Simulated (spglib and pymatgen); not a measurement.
## ScRh$_{3}$C structure problem

```cif
data_CRh3Sc
_chemical_formula_sum 'Sc1 Rh3 C1'
_space_group_name_H-M_alt 'Pm-3m'
_space_group_IT_number 221
_space_group_name_Hall '-P 4 2 3'
_cell_length_a 4.07473
_cell_length_b 4.07473
_cell_length_c 4.07473
_cell_angle_alpha 90.000
_cell_angle_beta 90.000
_cell_angle_gamma 90.000
loop_
_atom_site_label
_atom_site_type_symbol
_atom_site_symmetry_multiplicity
_atom_site_Wyckoff_symbol
_atom_site_fract_x
_atom_site_fract_y
_atom_site_fract_z
_atom_site_occupancy
Sc1 Sc 1 a 0.00000 0.00000 0.00000 1
Rh1 Rh 3 c 0.00000 0.50000 0.50000 1
C1 C 1 b 0.50000 0.50000 0.50000 1
```

Task: List the strongest reflections for Cu Kα radiation (λ = 1.54184 Å).

Result: Simulated powder pattern, Cu Kα, λ = 1.54184 Å (kinematic, ideal powder, no thermal factors, no anomalous dispersion; the 30 strongest lines at most, above 1 %, up to 2θ = 90°):

| 2θ (°) | I/Imax (%) | hkl |
|---|---|---|
| 21.81 | 14 | (100) |
| 31.04 | 5.4 | (110) |
| 38.26 | 100 | (111) |
| 44.47 | 54 | (200) |
| 50.06 | 5.5 | (210) |
| 55.22 | 2.4 | (211) |
| 64.70 | 33 | (220) |
| 69.16 | 2.6 | (221)+(300) |
| 73.49 | 1.1 | (310) |
| 77.73 | 35 | (311) |
| 81.90 | 11 | (222) |
| 86.02 | 1.2 | (320) |

Coordinates from mp-10712 of the Materials Project (computed, not measured). Analysis: spglib and pymatgen, 0.01 Å.
